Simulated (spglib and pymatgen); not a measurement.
**CsFe₂S₃ in Cmcm**

Space group Cmcm (No. 63); a = 9.5182 Å, b = 11.9212 Å, c = 5.5266 Å, α = 90.00°, β = 90.00°, γ = 90.00°

| atom | site | symmetry | x | y | z |
|---|---|---|---|---|---|
| Cs | 4c | m2m | 0.0000 | 0.6710 | 0.2500 |
| Fe | 8e | 2.. | 0.1402 | 0.0000 | 0.0000 |
| S | 4c | m2m | 0.0000 | 0.1092 | 0.2500 |
| S | 8g | ..m | 0.2344 | 0.3958 | 0.2500 |

Expand the sites to the full conventional cell.

24 atoms, in fractional coordinates:

| atom | x | y | z |
|---|---|---|---|
| Cs | 0.0000 | 0.3290 | 0.7500 |
| Cs | 0.0000 | 0.6710 | 0.2500 |
| Cs | 0.5000 | 0.1710 | 0.2500 |
| Cs | 0.5000 | 0.8290 | 0.7500 |
| Fe | 0.1402 | 0.0000 | 0.0000 |
| Fe | 0.1402 | 0.0000 | 0.5000 |
| Fe | 0.3598 | 0.5000 | 0.0000 |
| Fe | 0.3598 | 0.5000 | 0.5000 |
| Fe | 0.6402 | 0.5000 | 0.0000 |
| Fe | 0.6402 | 0.5000 | 0.5000 |
| Fe | 0.8598 | 0.0000 | 0.0000 |
| Fe | 0.8598 | 0.0000 | 0.5000 |
| S | 0.0000 | 0.1092 | 0.2500 |
| S | 0.0000 | 0.8908 | 0.7500 |
| S | 0.5000 | 0.3908 | 0.7500 |
| S | 0.5000 | 0.6092 | 0.2500 |
| S | 0.2344 | 0.3958 | 0.2500 |
| S | 0.2344 | 0.6042 | 0.7500 |
| S | 0.2656 | 0.1042 | 0.7500 |
| S | 0.2656 | 0.8958 | 0.2500 |
| S | 0.7344 | 0.1042 | 0.7500 |
| S | 0.7344 | 0.8958 | 0.2500 |
| S | 0.7656 | 0.3958 | 0.2500 |
| S | 0.7656 | 0.6042 | 0.7500 |

Coordinates from mp-542475 of the Materials Project (computed, not measured). Worked out with spglib and pymatgen to 0.01 Å.
